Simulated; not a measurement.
# A self-consistent single point of HgF₂ (P1, 12 atoms in the cell) with the unnamed code

Method: PBE (plane waves, PAW; the unnamed code).

Input:

Input for the unnamed code:
```yaml
# HgF2
crystal:
  lattice:
    - [4.77874900, 0.00000000, 0.00000000]
    - [0.00000000, 4.77874900, 0.00000000]
    - [0.00000000, 0.00000000, 4.77874900]
  atoms:
    - { symbol: Hg, position: [0.03079400, 0.01758200, -0.00342400] }
    - { symbol: Hg, position: [0.50020200, 0.51052600, 0.02909500] }
    - { symbol: Hg, position: [-0.00484800, 0.47466700, 0.49716200] }
    - { symbol: Hg, position: [0.49955400, 0.00859200, 0.48756800] }
    - { symbol: F, position: [0.37205700, 0.41031000, 0.39563700] }
    - { symbol: F, position: [0.88878200, 0.09825600, 0.62807900] }
    - { symbol: F, position: [0.64483400, 0.89048600, 0.10758500] }
    - { symbol: F, position: [0.07859500, 0.60761100, 0.86843600] }
    - { symbol: F, position: [0.59986400, 0.60953400, 0.61366200] }
    - { symbol: F, position: [0.12623800, 0.89552400, 0.37995500] }
    - { symbol: F, position: [0.38943100, 0.10012800, 0.89230600] }
    - { symbol: F, position: [0.87449700, 0.37678400, 0.10393900] }
kpoints:
  mp_grid: { grid: [4, 4, 4] }
hamiltonian:
  xc: pbe
  pseudopotentials: { kind: paw }
scf:
  occupations: { method: gaussian, width: 0.136 }
output:
  forces: true
  eigenvalues: true
  stress: true
```

The program printed (abridged):

```
WARN basis.ecutwfc = 420 eV, the default
WARN dft: RAYON_NUM_THREADS=1 ignored (pool sized by the plan → 1); use --threads N
Pseudopotentials: kind: paw
Pseudopotential: Hg, paw, valence charge 20
Pseudopotential: F, paw, valence charge 7
Crystal: 12 atoms, lattice volume = 109.130 Å³
Basis set: ecut = 420 eV, 2103 PW (Γ), exchange–correlation on 64×64×64 points (8 copies of the dense FFT grid, shifted against one another)
Bands: 82, of which v1, the nominal top of the filled ones, is band 68 counted from 1 (67 counted from 0)
Symmetry: 1 space group operations
Space group: P1 (ITA 1), of the structure as read, at distance tolerance 4.8e-5 Å
k-points: 36 of 64 (time reversal used)
Initial density: superposition of atomic densities (neutral atoms: chi_scale 0, normalization atom), corrected by the library's trained network
Initial wavefunctions: pseudopotential atomic-orbital guess
Eigensolver: davidson
Functional: x = pbe(κ = 0.804, μ = 0.2195149727645171), c = pbe(β = 0.06672455060314922)
SCF iter   1: F=—  HF=-61689.901840 eV  |F-HF|=—  |Δ(HF+E_count)|=         —  Δρ=1.12e-2  dr2=8.40e-2  ethr=1.77e-3  ⟨swp⟩=5.1  Hψ=10412  notcnv=0  defer=93
all-band conjugate gradients solve this SCF's bands
preconditioner: auto → Resta (q_TF=auto, 2.830 Å⁻¹)
SCF iter   2: F=—  HF=-61689.889507 eV  |F-HF|=—  |Δ(HF+E_count)|=   1.23e-2  Δρ=4.41e-3  dr2=1.02e-2  ethr=6.18e-5  ⟨swp⟩=2.1  Hψ=4901  notcnv=0  defer=171
SCF iter   3: F=—  HF=-61689.888822 eV  |F-HF|=—  |Δ(HF+E_count)|=   6.85e-4  Δρ=1.77e-3  dr2=2.27e-3  ethr=7.49e-6  ⟨swp⟩=2.0  Hψ=4340  notcnv=0  defer=171
SCF iter   4: F=—  HF=-61689.888550 eV  |F-HF|=—  |Δ(HF+E_count)|=   2.72e-4  Δρ=4.22e-4  dr2=1.16e-4  ethr=1.67e-6  ⟨swp⟩=2.2  Hψ=4280  notcnv=0  defer=171
SCF iter   5: F=—  HF=-61689.888560 eV  |F-HF|=—  |Δ(HF+E_count)|=   1.01e-5  Δρ=2.36e-4  dr2=4.58e-5  ethr=8.53e-8  ⟨swp⟩=2.0  Hψ=4511  notcnv=0  defer=171
SCF iter   6: F=—  HF=-61689.888313 eV  |F-HF|=—  |Δ(HF+E_count)|=   2.47e-4  Δρ=4.46e-5  dr2=1.44e-6  ethr=3.37e-8  ⟨swp⟩=2.0  Hψ=4471  notcnv=0  defer=171
SCF iter   7: F=—  HF=-61689.888314 eV  |F-HF|=—  |Δ(HF+E_count)|=   9.19e-7  Δρ=1.49e-5  dr2=1.58e-7  ethr=1.06e-9  ⟨swp⟩=2.0  Hψ=4302  notcnv=0  defer=171
SCF iter   8: F=-61689.888314 eV  HF=-61689.888314 eV  |F-HF|=2.53e-8  |Δ(HF+E_count)|=   4.35e-8  Δρ=8.16e-6  dr2=4.11e-8  ethr=7.35e-11  ⟨swp⟩=9.2  Hψ=13002  notcnv=0
SCF 1 converged in 8 iterations: F = -61689.888314 eV  dr2 = 4.11e-8
SCF converged after 8 iterations
Free energy (F): -61689.888314 eV
Harris-Foulkes:  -61689.888314 eV  (|F-HF|=2.53e-8)
Internal energy: -61689.885880 eV  (E = F + TS)
E sigma→0 (E₀):  -61689.887097 eV
Entropy (-TS):   -0.002433 eV (-0.203 meV/atom)
Fermi energy:    18.612233 eV
--- Per-component energies (eV) ---
  E_band       = -854.561699
  E_kinetic    = 4176.839062
  E_local      = -11469.279944  (includes V_loc(G=0)·N_el)
  E_nonlocal   = 920.020487
  E_hartree    = 4864.117218
  E_xc         = -1538.147044
  E_vxc        = -1893.879673  (∫ρ·V_xc dr)
  E_paw        = -41405.564034  (= ΣΔE_a)
  E_vpaw       = -2316.516874  (= ΣTr[D̂ρ^β])
  E_aug_tail   = 0.020380  (compensation charges beyond the density's cutoff)
  E_ewald      = -17237.892006
  E_smearing   = -0.002433  (= −TS)
  E_closure    = 0.000000  (closes the sum)
  Σ components = -61689.888314   (vs F -61689.888314, Δ=0.00e0)
--- Forces (eV/Å), atoms counted from 1 ---
  atom   1  Hg    -1.87388177    -2.88022209     2.02837157
  atom   2  Hg    -3.65238131     0.93228172    -4.38809969
  atom   3  Hg    -3.51286071     2.58129525    -1.46790755
  atom   4  Hg     1.89086004     0.69361935     0.48686903
  atom   5  F     -0.40309153    -3.33382211    -1.48700094
  atom   6  F     -3.45048496    -0.72492190    -0.72402941
  atom   7  F      2.21449174    -0.55841582     1.03318146
  atom   8  F      3.18177851     1.78218051     0.58837894
  atom   9  F      2.72421252     1.99785764     3.68492298
  atom  10  F     -0.57105151    -3.25734736     0.30533148
  atom  11  F      4.43624533     3.13457960    -2.65915687
  atom  12  F     -0.98389609    -0.36708701     2.59913135
  max |Σ_I F_I| component: 5.97e-5 eV/Å
--- Stress (GPa, compression-positive) ---
      170.881402       3.544534      -1.605954
        3.544534     145.071901       0.478482
       -1.605954       0.478482     161.566902
  P = ⅓ Tr σ = 159.1734 GPa (1591.734 kbar)
  The stress holds the Pulay correction. Without it, at fixed plane waves, as pw.x and ABINIT print it: P = 158.3545 GPa
--- Band table (eV; the first three rows and the last of 36) ---
  k-point 0: bands = ["-95.3521", "-95.2967", "-95.1388", "-94.9249", "-44.0487", "-44.0247", "-44.0077", "-44.0053", "-43.9630", "-43.9511", "-43.8533", "-43.8404", "-43.8116", "-43.7192", "-43.6429", "-43.6118", "-8.7393", "-8.1319", "-7.8318", [...]
  k-point 1: bands = ["-95.3521", "-95.2967", "-95.1388", "-94.9249", "-44.0485", "-44.0244", "-44.0074", "-44.0054", "-43.9632", "-43.9514", "-43.8534", "-43.8405", "-43.8116", "-43.7193", "-43.6432", "-43.6119", "-8.6040", "-8.1186", "-7.7898", [...]
  k-point 2: bands = ["-95.3521", "-95.2967", "-95.1388", "-94.9249", "-44.0482", "-44.0241", "-44.0071", "-44.0055", "-43.9635", "-43.9517", "-43.8535", "-43.8406", "-43.8115", "-43.7194", "-43.6434", "-43.6120", "-8.4000", "-8.1713", "-7.7575", [...]
  k-point 35: bands = ["-95.3521", "-95.2967", "-95.1388", "-94.9249", "-44.0493", "-44.0251", "-44.0089", "-44.0048", "-43.9626", "-43.9514", "-43.8532", "-43.8404", "-43.8118", "-43.7191", "-43.6429", "-43.6118", "-8.1145", "-7.6714", "-7.6472", [...]
```

The run converged in 8 iterations.

The starting cell was generated: these elements placed on a structure prototype, without a prior relaxation; it need not be a known phase or ordering of this composition. Its atoms were displaced at random. Spin-orbit coupling is off. With a pressure of about 159 GPa the cell is away from its equilibrium volume at this level. Forces in this geometry exceed 1 eV/Å. The unnamed code's pressure includes its estimate of the finite-basis (Pulay) stress. Without the estimate this run gives 158.35 GPa. A gap is left out here, as mesh or smearing make it unsure.
